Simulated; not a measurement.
# Se on Cu(111): change of the work function, part 2 of 4

How does Se on the fcc site change the work function of Cu(111) as the layer fills?

Plane-wave DFT, PBE, built-in PAW.

So far, work function, upper face (eV): step 2 (the clean slab) 4.79.

## (3) Adsorbate added, k-mesh 4×4×1, coverage 0.111 ML

System of this step: Se/Cu(111). The cell holds 37 atoms: 36 Cu and 1 Se. Its edges and angles: a = 7.658 Å, b = 7.658 Å, c = 26.389 Å, α = 90.0°, β = 90.0°, γ = 60.0°. Vacuum lies along c.

The clean slab as it ended is repeated in the plane and the adsorbate is set on one face; the cell's size fixes the coverage, and the k-mesh shrinks with it to keep the sampling density about even. Adsorbate and upper layers relax, since the dipole depends on the height.

Input file input.yaml:

```yaml
crystal:
  lattice:
    - [7.6579664403, 1.0e-10, 0.0]
    - [3.8289832201, 6.6319934787, 0.0]
    - [0.0, 0.0, 26.3893181906]
  atoms:
    - { symbol: Cu, position: [0.0, 0.0, 0.3410470833] }
    - { symbol: Cu, position: [0.1111111111, 0.1111111111, 0.4200273153] }
    - { symbol: Cu, position: [0.2222222222, 0.2222222222, 0.4990075473] }
    - { symbol: Cu, position: [0.0, 0.0, 0.5779877792] }
    - { symbol: Cu, position: [0.0, 0.3333333333, 0.3410470833] }
    - { symbol: Cu, position: [0.1111111111, 0.4444444444, 0.4200273153] }
    - { symbol: Cu, position: [0.2222222222, 0.5555555556, 0.4990075473] }
    - { symbol: Cu, position: [0.0, 0.3333333333, 0.5779877792] }
    - { symbol: Cu, position: [0.0, 0.6666666667, 0.3410470833] }
    - { symbol: Cu, position: [0.1111111111, 0.7777777778, 0.4200273153] }
    - { symbol: Cu, position: [0.2222222222, 0.8888888889, 0.4990075473] }
    - { symbol: Cu, position: [0.0, 0.6666666667, 0.5779877792] }
    - { symbol: Cu, position: [0.3333333333, 0.0, 0.3410470833] }
    - { symbol: Cu, position: [0.4444444444, 0.1111111111, 0.4200273153] }
    - { symbol: Cu, position: [0.5555555556, 0.2222222222, 0.4990075473] }
    - { symbol: Cu, position: [0.3333333333, 0.0, 0.5779877792] }
    - { symbol: Cu, position: [0.3333333333, 0.3333333333, 0.3410470833] }
    - { symbol: Cu, position: [0.4444444444, 0.4444444444, 0.4200273153] }
    - { symbol: Cu, position: [0.5555555556, 0.5555555556, 0.4990075473] }
    - { symbol: Cu, position: [0.3333333333, 0.3333333333, 0.5779877792] }
    - { symbol: Cu, position: [0.3333333333, 0.6666666667, 0.3410470833] }
    - { symbol: Cu, position: [0.4444444444, 0.7777777778, 0.4200273153] }
    - { symbol: Cu, position: [0.5555555556, 0.8888888889, 0.4990075473] }
    - { symbol: Cu, position: [0.3333333333, 0.6666666667, 0.5779877792] }
    - { symbol: Cu, position: [0.6666666667, 0.0, 0.3410470833] }
    - { symbol: Cu, position: [0.7777777778, 0.1111111111, 0.4200273153] }
    - { symbol: Cu, position: [0.8888888889, 0.2222222222, 0.4990075473] }
    - { symbol: Cu, position: [0.6666666667, 0.0, 0.5779877792] }
    - { symbol: Cu, position: [0.6666666667, 0.3333333333, 0.3410470833] }
    - { symbol: Cu, position: [0.7777777778, 0.4444444444, 0.4200273153] }
    - { symbol: Cu, position: [0.8888888889, 0.5555555556, 0.4990075473] }
    - { symbol: Cu, position: [0.6666666667, 0.3333333333, 0.5779877792] }
    - { symbol: Cu, position: [0.6666666667, 0.6666666667, 0.3410470833] }
    - { symbol: Cu, position: [0.7777777778, 0.7777777778, 0.4200273153] }
    - { symbol: Cu, position: [0.8888888889, 0.8888888889, 0.4990075473] }
    - { symbol: Cu, position: [0.6666666667, 0.6666666667, 0.5779877792] }
    - { symbol: Se, position: [0.1111111111, 0.1111111111, 0.6589529167] }
kpoints:
  mp_grid: { grid: [4, 4, 1] }
hamiltonian:
  xc: pbe
scf:
  occupations: { method: fermi_dirac, width: 0.1 }
  convergence: { dr2_threshold: 1.0e-08 }
efield:
  axis: 3
  dipole_correction: true
  ramp_position: 0.97
  ramp_width: 0.06
relax:
  f_tol: 0.02
  max_steps: 60
  constraints:
    - { sites: [0, 1, 4, 5, 8, 9, 12, 13, 16, 17, 20, 21, 24, 25, 28, 29, 32, 33] }
output:
  write_potential: true
  write_density: true
  volumetric_format: npy
```

Run with:

```bash
$ dft run input.yaml --threads 4 --pin off --max-ram 16384MiB --backend cpu --events-out ev --progress --plain --runs-dir out
```

Numbers of over 12 decimals in the logs are rounded to 6 here.

What it wrote:

```text
[...]
Crystal: 37 atoms, lattice volume = 1340.250 Å³
Basis set: ecut = 420 eV, 26183 PW (Γ), exchange–correlation on 108×108×360 points (8 copies of the dense FFT grid, shifted against one another)
Bands: 420, of which v1, the nominal top of the filled ones, is band 350 counted from 1 (349 counted from 0)
Symmetry: 6 space group operations
[...]
k-points: 4 of 16 (time reversal used)
[...]
SCF iter   1: F=—  HF=-243967.953879 eV  |F-HF|=—  |Δ(HF+E_count)|=         —  Δρ=2.09e-3  dr2=1.34e-1  ethr=1.77e-3  p=-0.126 e·Å  D=-1.69e-2 V/Å  ΔV_dip=0.45 eV  dr2_dipole=1.54e-2  V_vac-E_F(+/−)=5.18/4.74 eV  ⟨swp⟩=6.8  Hψ=6741  notcnv=0  defer=179
[...]
SCF iter  13: F=-243968.001399 eV  HF=-243968.001399 eV  |F-HF|=3.53e-8  |Δ(HF+E_count)|=   1.73e-7  Δρ=2.01e-7  dr2=4.99e-10  ethr=1.43e-12  p=-0.134 e·Å  D=-1.80e-2 V/Å  ΔV_dip=0.48 eV  dr2_dipole=1.34e-11  V_vac-E_F(+/−)=5.28/4.81 eV  ⟨swp⟩=8.2  Hψ=10152  notcnv=0
SCF 1 converged in 13 iterations: F = -243968.001399 eV  dr2 = 4.99e-10
[...]
relax step   1: F+E_penalty+E_count = -243968.00139877 eV  Δ(F+E_penalty+E_count) = +0.000e0 eV  max|allowed force component| = 2.080e0 eV/Å  Δτ_max = 0.0000 Å  (13 SCF iters, accepted)
[...]
iter 1 solved again at ethr=2.68e-5 eV; its pass at ethr=3.10e-3 eV (dr2=1.87e-1 eV) is discarded
[...]
SCF iter  13: F=-243968.336210 eV  HF=-243968.336210 eV  |F-HF|=1.13e-8  |Δ(HF+E_count)|=   1.16e-7  Δρ=2.41e-7  dr2=7.26e-10  ethr=1.43e-12  p=-0.083 e·Å  D=-1.12e-2 V/Å  ΔV_dip=0.30 eV  dr2_dipole=5.98e-11  V_vac-E_F(+/−)=5.09/4.80 eV  ⟨swp⟩=8.5  Hψ=10480  notcnv=0
SCF 2 converged in 13 iterations: F = -243968.336210 eV  dr2 = 7.26e-10
[...]
relax step   2: F+E_penalty+E_count = -243968.33620970 eV  Δ(F+E_penalty+E_count) = -3.348e-1 eV  max|allowed force component| = 8.101e-1 eV/Å  Δτ_max = 0.1974 Å  (13 SCF iters, accepted)
SCF iter   1: F=—  HF=-243968.415156 eV  |F-HF|=—  |Δ(HF+E_count)|=         —  Δρ=1.95e-3  dr2=6.47e-2  ethr=1.04e-4  p=-0.083 e·Å  D=-1.12e-2 V/Å  ΔV_dip=0.30 eV  dr2_dipole=1.55e-2  V_vac-E_F(+/−)=5.08/4.79 eV  ⟨swp⟩=4.8  Hψ=4109  notcnv=0  defer=193
[...]
SCF iter  11: F=-243968.405266 eV  HF=-243968.405266 eV  |F-HF|=2.41e-7  |Δ(HF+E_count)|=   2.48e-7  Δρ=7.23e-7  dr2=5.35e-9  ethr=1.43e-12  p=-0.063 e·Å  D=-8.44e-3 V/Å  ΔV_dip=0.22 eV  dr2_dipole=2.51e-10  V_vac-E_F(+/−)=5.02/4.80 eV  ⟨swp⟩=9.2  Hψ=11462  notcnv=0
SCF 3 converged in 11 iterations: F = -243968.405266 eV  dr2 = 5.35e-9
relax step   3: F+E_penalty+E_count = -243968.40526598 eV  Δ(F+E_penalty+E_count) = -6.906e-2 eV  max|allowed force component| = 2.199e-1 eV/Å  Δτ_max = 0.1088 Å  (11 SCF iters, accepted)
[...]
relax step   4: F+E_penalty+E_count = -243968.41385019 eV  Δ(F+E_penalty+E_count) = -8.584e-3 eV  max|allowed force component| = 2.053e-2 eV/Å  Δτ_max = 0.0242 Å  (10 SCF iters, accepted)
SCF iter   1: F=—  HF=-243968.414855 eV  |F-HF|=—  |Δ(HF+E_count)|=         —  Δρ=3.31e-4  dr2=7.77e-4  ethr=1.09e-6  p=-0.067 e·Å  D=-9.02e-3 V/Å  ΔV_dip=0.24 eV  dr2_dipole=3.70e-8  V_vac-E_F(+/−)=5.03/4.79 eV  ⟨swp⟩=3.5  Hψ=3817  notcnv=0  defer=193
[...]
SCF iter   8: F=-243968.414376 eV  HF=-243968.414376 eV  |F-HF|=5.57e-8  |Δ(HF+E_count)|=   1.10e-7  Δρ=7.88e-7  dr2=6.81e-9  ethr=1.43e-12  p=-0.067 e·Å  D=-9.04e-3 V/Å  ΔV_dip=0.24 eV  dr2_dipole=2.71e-10  V_vac-E_F(+/−)=5.03/4.79 eV  ⟨swp⟩=9.0  Hψ=11234  notcnv=0
SCF 5 converged in 8 iterations: F = -243968.414376 eV  dr2 = 6.81e-9
relax step   5: F+E_penalty+E_count = -243968.41437638 eV  Δ(F+E_penalty+E_count) = -5.262e-4 eV  max|allowed force component| = 4.199e-3 eV/Å  Δτ_max = 0.0061 Å  (8 SCF iters, accepted)
NSCF: frozen V_eff on 4 k-points
[...]
WARN: The output density's exchange-correlation potential varies sharply where the density is thin. Do not read a vacuum level from v_tot or v_xc, or from such a field of the output density. On a cell that repeats whose density bears no net charge and no dipole along the vacuum's axis use v_es (v_loc + v_h of the components); under efield.dipole_correction with no amplitude use v_es + v_field, which holds any externa [...]
SCF converged after 8 iterations
Free energy (F): -243968.414376 eV
[...]
Internal energy: -243967.984145 eV  (E = F + TS)
E sigma→0 (E₀):  -243968.199261 eV
Entropy (-TS):   -0.430232 eV (-11.628 meV/atom)
Fermi energy:    2.230847 eV
Dipole field:    D = -0.009049 V/Å  (p = -0.067026 e·Å, saw-weighted, corrected)
Work function:   Φ+ = 5.0330 eV   Φ− = 4.7942 eV
[...]
--- Forces (eV/Å), atoms counted from 1 ---
  atom   1  Cu     0.02600044     0.01501136     0.00006836
  atom   2  Cu     0.00000000     0.00000000    -0.02100148
  atom   3  Cu     0.00243036     0.00140317     0.00097781
  atom   4  Cu     0.00177078     0.00102236     0.00419922
  atom   5  Cu     0.00000000    -0.03002273     0.00006836
  atom   6  Cu     0.03974086     0.01567113    -0.01146600
  atom   7  Cu    -0.00004756     0.00002746    -0.00138765
  atom   8  Cu     0.00000000    -0.00204472     0.00419922
  atom   9  Cu    -0.00168886     0.00097506     0.00256356
  atom  10  Cu     0.00629883    -0.04225216    -0.01146600
  atom  11  Cu     0.00000000    -0.00280634     0.00097781
  atom  12  Cu     0.00064303    -0.00037125    -0.00246504
  atom  13  Cu    -0.02600044     0.01501136     0.00006836
  atom  14  Cu     0.03344203     0.02658103    -0.01146600
  atom  15  Cu     0.00000000    -0.00005492    -0.00138765
  atom  16  Cu    -0.00177078     0.00102236     0.00419922
  atom  17  Cu    -0.01087647    -0.00627954    -0.00106030
  atom  18  Cu     0.00000000     0.00000000     0.01637115
  atom  19  Cu     0.00004756     0.00002746    -0.00138765
  atom  20  Cu    -0.00019597    -0.00011314    -0.00084943
  atom  21  Cu    -0.00000000     0.01255907    -0.00106030
  atom  22  Cu    -0.00629883    -0.04225216    -0.01146600
  atom  23  Cu     0.00275123    -0.00158842    -0.00201052
  atom  24  Cu    -0.00000000     0.00022628    -0.00084943
  atom  25  Cu     0.00000000    -0.00195013     0.00256356
  atom  26  Cu    -0.03344203     0.02658103    -0.01146600
  atom  27  Cu    -0.00243036     0.00140317     0.00097781
  atom  28  Cu    -0.00000000     0.00074251    -0.00246504
  atom  29  Cu     0.01087647    -0.00627954    -0.00106030
  atom  30  Cu    -0.03974086     0.01567113    -0.01146600
  atom  31  Cu    -0.00000000     0.00317684    -0.00201052
  atom  32  Cu     0.00019597    -0.00011314    -0.00084943
  atom  33  Cu     0.00168886     0.00097506     0.00256356
  atom  34  Cu     0.00000000     0.00000000     0.07183048
  atom  35  Cu    -0.00275123    -0.00158842    -0.00201052
  atom  36  Cu    -0.00064303    -0.00037125    -0.00246504
  atom  37  Se    -0.00000000    -0.00000000     0.00152778
  max |Σ_I F_I| component: 4.00e-5 eV/Å
--- Band table (eV) ---
  k-point 0: bands = [... 346 lower, 1.1063, 1.1063, 1.4641, 1.8457, 1.8457, 1.8731, 1.9890, 2.4273, ... 66 higher]
  k-point 1: bands = [... 346 lower, 1.3824, 1.4740, 1.5654, 1.8036, 2.0060, 2.2927, 2.6142, 2.8007, ... 66 higher]
  k-point 2: bands = [... 346 lower, 2.0954, 2.1121, 2.1344, 2.1654, 2.4230, 2.5086, 2.6775, 2.7738, ... 66 higher]
  k-point 3: bands = [... 346 lower, 2.0530, 2.0819, 2.1585, 2.2834, 2.6457, 2.6774, 2.7272, 2.7438, ... 66 higher]
--- Relaxed structure (5 steps of the walk, 5 accepted, 0 SCFs on fresh bases) ---
  F+E_penalty+E_count = -243968.41437638 eV   max|allowed force component| = 4.199e-3 eV/Å
  atoms:
    - { symbol: Cu, position: [1.1111113280699718e-11, 1.1111113280699722e-11, 0.3410470833] }
    - { symbol: Cu, position: [0.111111, 0.111111, 0.4200273153] }
    - { symbol: Cu, position: [0.221559, 0.221559, 0.499205] }
    - { symbol: Cu, position: [-0.00476755, -0.00476755, 0.579693] }
    - { symbol: Cu, position: [1.1111139786024182e-11, 0.333333, 0.3410470833] }
    - { symbol: Cu, position: [0.111111, 0.444444, 0.4200273153] }
    - { symbol: Cu, position: [0.221629, 0.555852, 0.498960] }
    - { symbol: Cu, position: [-0.00476755, 0.342868, 0.579693] }
    - { symbol: Cu, position: [-2.2222224060897133e-11, 0.666667, 0.3410470833] }
    - { symbol: Cu, position: [0.111111, 0.777778, 0.4200273153] }
    - { symbol: Cu, position: [0.221559, 0.890215, 0.499205] }
    - { symbol: Cu, position: [-0.000610763, 0.666972, 0.576716] }
    - { symbol: Cu, position: [0.333333, 1.1111113280699722e-11, 0.3410470833] }
    - { symbol: Cu, position: [0.444444, 0.111111, 0.4200273153] }
    - { symbol: Cu, position: [0.555852, 0.221629, 0.498960] }
    - { symbol: Cu, position: [0.342868, -0.00476755, 0.579693] }
    - { symbol: Cu, position: [0.333333, 0.333333, 0.3410470833] }
    - { symbol: Cu, position: [0.444444, 0.444444, 0.4200273153] }
    - { symbol: Cu, position: [0.555852, 0.555852, 0.498960] }
    - { symbol: Cu, position: [0.334432, 0.334432, 0.577629] }
    - { symbol: Cu, position: [0.333333, 0.666667, 0.3410470833] }
    - { symbol: Cu, position: [0.444444, 0.777778, 0.4200273153] }
    - { symbol: Cu, position: [0.552906, 0.890214, 0.498930] }
    - { symbol: Cu, position: [0.334432, 0.664468, 0.577629] }
    - { symbol: Cu, position: [0.666667, -2.2222204306928902e-11, 0.3410470833] }
    - { symbol: Cu, position: [0.777778, 0.111111, 0.4200273153] }
    - { symbol: Cu, position: [0.890215, 0.221559, 0.499205] }
    - { symbol: Cu, position: [0.666972, -0.000610763, 0.576716] }
    - { symbol: Cu, position: [0.666667, 0.333333, 0.3410470833] }
    - { symbol: Cu, position: [0.777778, 0.444444, 0.4200273153] }
    - { symbol: Cu, position: [0.890214, 0.552906, 0.498930] }
    - { symbol: Cu, position: [0.664468, 0.334432, 0.577629] }
    - { symbol: Cu, position: [0.666667, 0.666667, 0.3410470833] }
    - { symbol: Cu, position: [0.777778, 0.777778, 0.4200273153] }
    - { symbol: Cu, position: [0.890214, 0.890214, 0.498930] }
    - { symbol: Cu, position: [0.666972, 0.666972, 0.576716] }
    - { symbol: Se, position: [0.111111, 0.111111, 0.647644] }
```

Wall time 14 min (4 threads of Arm Neoverse V1, shared host); peak memory 9.7 GiB.

Step by step:

| step | energy less that of the first step (eV) | largest force component (eV/Å) |
| --- | --- | --- |
| 1 | 0.0000 | 2.0800 |
| 2 | -0.3348 | 0.8101 |
| 3 | -0.4039 | 0.2199 |
| 4 | -0.4125 | 0.0205 |
| 5 | -0.4130 | 0.0042 |

Forces are held to the 6 operations that the run works with; a distortion that breaks them can't arise in this run.

The atoms that moved most (Å):

```csv
atom,dx,dy,dz,length
Se37,0.000,0.000,-0.298,0.298
Cu8,0.000,0.063,0.045,0.078
Cu4,-0.055,-0.032,0.045,0.078
Cu16,0.055,-0.032,0.045,0.078
Cu36,0.004,0.002,-0.034,0.034
Cu12,-0.004,0.002,-0.034,0.034
Cu28,0.000,-0.004,-0.034,0.034
Cu23,-0.015,0.009,-0.002,0.018
```

The relaxed structure:

```xyz
37
Lattice="7.6580 0.0000 0.0000 3.8290 6.6320 0.0000 0.0000 0.0000 26.3893" Properties=species:S:1:pos:R:3
Cu    0.0000    0.0000    9.0000
Cu    1.2763    0.7369   11.0842
Cu    2.5450    1.4694   13.1737
Cu   -0.0548   -0.0316   15.2977
Cu    1.2763    2.2107    9.0000
Cu    2.5527    2.9476   11.0842
Cu    3.8256    3.6864   13.1672
Cu    1.2763    2.2739   15.2977
Cu    2.5527    4.4213    9.0000
Cu    3.8290    5.1582   11.0842
Cu    5.1053    5.9039   13.1737
Cu    2.5491    4.4234   15.2191
Cu    2.5527    0.0000    9.0000
Cu    3.8290    0.7369   11.0842
Cu    5.1053    1.4698   13.1672
Cu    2.6074   -0.0316   15.2977
Cu    3.8290    2.2107    9.0000
Cu    5.1053    2.9476   11.0842
Cu    6.3850    3.6864   13.1672
Cu    3.8416    2.2180   15.2432
Cu    5.1053    4.4213    9.0000
Cu    6.3816    5.1582   11.0842
Cu    7.6427    5.9039   13.1664
Cu    5.1053    4.4068   15.2432
Cu    5.1053    0.0000    9.0000
Cu    6.3816    0.7369   11.0842
Cu    7.6656    1.4694   13.1737
Cu    5.1053   -0.0041   15.2191
Cu    6.3816    2.2107    9.0000
Cu    7.6580    2.9476   11.0842
Cu    8.9343    3.6669   13.1664
Cu    6.3690    2.2180   15.2432
Cu    7.6580    4.4213    9.0000
Cu    8.9343    5.1582   11.0842
Cu   10.2258    5.9039   13.1664
Cu    7.6615    4.4234   15.2191
Se    1.2763    0.7369   17.0909
```

Numbers from this step:

| Item | Value |
| --- | --- |
| energy at zero smearing | -243968.1993 eV |
| work function, upper face | 5.033 eV |
| work function, lower face | 4.794 eV |
| dipole along the normal | -0.06703 e·Å |
| step between the vacuum levels | 0.2388 eV |

Running mean over 2.084 Å of the planar mean; the ramp of the sawtooth is left out. Electron's electrostatic potential energy less the Fermi level against z:

```csv
z (Å),electron's electrostatic potential energy less the Fermi level (eV)
3.5,4.79
4.0,4.79
4.5,4.79
5.0,4.79
5.5,4.78
6.0,4.74
6.5,4.61
7.0,4.11
7.5,2.03
8.0,-2.73
8.5,-7.11
9.0,-8.52
9.5,-8.72
10.0,-8.77
10.5,-8.80
11.0,-8.82
11.5,-8.81
12.0,-8.79
12.5,-8.79
13.0,-8.80
13.5,-8.80
14.0,-8.78
14.5,-8.76
15.0,-8.73
15.5,-8.38
16.0,-5.82
16.5,-1.12
17.0,2.32
17.5,3.46
18.0,4.09
18.5,4.57
19.0,4.90
19.5,5.00
20.0,5.03
20.5,5.03
21.0,5.03
21.5,5.03
22.0,5.03
22.5,5.03
23.0,5.03
```

The relaxation took 5 steps and lowered the energy by 0.41 eV; the largest force on the free atoms ends at 0.0042 eV/Å.

The covered face has 5.03 eV, +0.25 eV against the clean one; the bare back face has moved by +0.01 eV, a measure of how thin the slab is.

(Continued in part 3 of 4.)

[Logs are printed without paths, hosts, clocks, repeated set-up lines and the standing remarks that a program may print on its own settings, such as how far it seeks lower states.]

[Hosts, paths, dates, database ids (printed as entryN), source tags and the programs' standing remarks are cut or masked in the printed files.]

[Maps of the electrostatic potential energy from the program leave out the sawtooth potential of an applied field or a dipole correction, so their vacuum need not be flat; planar profiles and work functions include it.]
